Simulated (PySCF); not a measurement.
C₄H₆N₂, SMILES N#C/C=C\CN. Atoms are numbered in the order given.

```xyz
12

N      2.5025     0.8308    -0.5681
C      1.7718     0.0403    -0.1310
C      0.8859    -0.9397     0.4202
C     -0.4522    -0.8864     0.2887
C     -1.2281     0.1683    -0.4409
N     -2.3567     0.6098     0.3705
H      1.3589    -1.7612     0.9660
H     -1.0573    -1.6691     0.7578
H     -0.5427     0.9710    -0.7795
H     -1.6344    -0.2980    -1.3580
H     -2.9807     1.2006    -0.1773
H     -2.0286     1.1778     1.1520
```

The structure is a stationary point at B3LYP-D3(BJ)/def2-SVP. The values are those of a single conformer.

Computed with PBE/def2-TZVP (PySCF).

Atomic charges (e):

| atom | Löwdin | IAO |
|---|---|---|
| N1 | 0.07 | -0.24 |
| C2 | -0.21 | 0.13 |
| C3 | -0.17 | -0.21 |
| C4 | -0.12 | -0.09 |
| C5 | -0.33 | -0.17 |
| N6 | -0.16 | -0.58 |
| H7 | 0.17 | 0.18 |
| H8 | 0.15 | 0.17 |
| H9 | 0.13 | 0.13 |
| H10 | 0.15 | 0.16 |
| H11 | 0.15 | 0.26 |
| H12 | 0.15 | 0.25 |

Computed Mayer and Wiberg (Löwdin basis) orders of the bonds:
```
bond    Mayer  Wiberg
------  -----  ------
N1–C2    3.05    3.26
C2–C3    1.05    1.36
C3–C4    1.81    1.94
C4–C5    1.01    1.24
C5–N6    1.04    1.46
C3–H7    0.93    0.80
C4–H8    0.94    0.82
C5–H9    0.95    0.85
C5–H10   0.92    0.83
N6–H11   0.93    0.95
N6–H12   0.93    0.95
```
